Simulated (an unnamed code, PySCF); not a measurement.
Gas-phase reaction (SMILES): COB(OC)N(C)C [N-dimethoxyboranyl-N-methylmethanamine] + O (H2O) -> COB(O)OC + CNC [N-methylmethanamine]; water cleaves one B-N bond, a model of a ligand-exchange step.

Geometries: B3LYP-D3(BJ)/def2-TZVP minima from the unnamed code, one conformer each, not searched for the lowest. Valence correlation only, unless marked. Spin-orbit coupling is left out. Non-relativistic. CBS marks a two-point X^-3 extrapolation of the correlation energy; Hartree-Fock from the larger set. [CCSD(T)-MP2]/basis is that difference in the basis named. Thermal terms are rigid-rotor harmonic-oscillator values from B3LYP-D3(BJ) frequencies (unnamed code or PySCF) at 298.15 K and 1 atm. 1 Eh = 627.5095 kcal/mol.

| species | E, RI-MP2/CBS(cc-pVTZ,cc-pVQZ)+[CCSD(T)-MP2]/cc-pVTZ (unnamed code) (Eh) | E, r2SCAN-D4/def2-TZVPD (unnamed code + dftd4) (Eh) | H - E (Eh) |
|---|---|---|---|
| COB(OC)N(C)C | -389.37510 | -389.73802 | 0.18473 |
| O (H2O) | -76.37659 | -76.42298 | 0.02495 |
| COB(O)OC | -330.76701 | -331.05041 | 0.11352 |
| CNC | -135.00022 | -135.12762 | 0.09743 |

Q: Work out ΔE and ΔH at 298.15 K at the first level, then ΔH at the second.

A: 
1. ΔE = [(-330.76701) + (-135.00022)] - [(-389.37510) + (-76.37659)] = -0.01554 Eh = -9.8 kcal/mol at RI-MP2/CBS(cc-pVTZ,cc-pVQZ)+[CCSD(T)-MP2]/cc-pVTZ.
2. The terms H - E add up to 0.00127 Eh, so ΔH = (-0.01554 + (0.00127))×627.5095 = -9.0 kcal/mol.
3. At r2SCAN-D4/def2-TZVPD the same steps give ΔE = -10.7 and ΔH = -9.9 kcal/mol, a shift of -0.9 from the first level.
4. These values are not checked against measurement here, since the tables used lack a sound gas-phase enthalpy of formation for at least one species.
